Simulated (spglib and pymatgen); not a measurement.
## K2Cd3Te4 in Pnma

Space group Pnma (No. 62); a = 15.428 Å, b = 11.610 Å, c = 7.450 Å, α = 90.00°, β = 90.00°, γ = 90.00°

| atom | site | symmetry | x | y | z |
|---|---|---|---|---|---|
| K | 4c | .m. | 0.0344 | 0.7500 | 0.4793 |
| K | 4a | -1 | 0.0000 | 0.0000 | 0.0000 |
| Cd | 8d | 1 | 0.2439 | 0.5979 | 0.1598 |
| Cd | 4c | .m. | 0.2023 | 0.2500 | 0.2301 |
| Te | 4c | .m. | 0.3641 | 0.2500 | 0.4254 |
| Te | 4c | .m. | 0.1453 | 0.2500 | 0.8685 |
| Te | 8d | 1 | 0.1339 | 0.0329 | 0.3858 |

**Question.** List all atoms of the conventional cell.

**Answer.** 36 atoms, in fractional coordinates:

```tsv
atom	x	y	z
K	0.0344	0.7500	0.4793
K	0.4656	0.2500	0.9793
K	0.5344	0.7500	0.0207
K	0.9656	0.2500	0.5207
K	0.0000	0.0000	0.0000
K	0.0000	0.5000	0.0000
K	0.5000	0.0000	0.5000
K	0.5000	0.5000	0.5000
Cd	0.2439	0.5979	0.1598
Cd	0.2439	0.9021	0.1598
Cd	0.2561	0.0979	0.6598
Cd	0.2561	0.4021	0.6598
Cd	0.7439	0.5979	0.3402
Cd	0.7439	0.9021	0.3402
Cd	0.7561	0.0979	0.8402
Cd	0.7561	0.4021	0.8402
Cd	0.2023	0.2500	0.2301
Cd	0.2977	0.7500	0.7301
Cd	0.7023	0.2500	0.2699
Cd	0.7977	0.7500	0.7699
Te	0.1359	0.7500	0.9254
Te	0.3641	0.2500	0.4254
Te	0.6359	0.7500	0.5746
Te	0.8641	0.2500	0.0746
Te	0.1453	0.2500	0.8685
Te	0.3547	0.7500	0.3685
Te	0.6453	0.2500	0.6315
Te	0.8547	0.7500	0.1315
Te	0.1339	0.0329	0.3858
Te	0.1339	0.4671	0.3858
Te	0.3661	0.5329	0.8858
Te	0.3661	0.9671	0.8858
Te	0.6339	0.0329	0.1142
Te	0.6339	0.4671	0.1142
Te	0.8661	0.5329	0.6142
Te	0.8661	0.9671	0.6142
```

The structure is the DFT-relaxed one (GGA, GGA+U or r2SCAN) of Materials Project entry mp-18531. (spglib and pymatgen; tolerance 0.01 Å.)
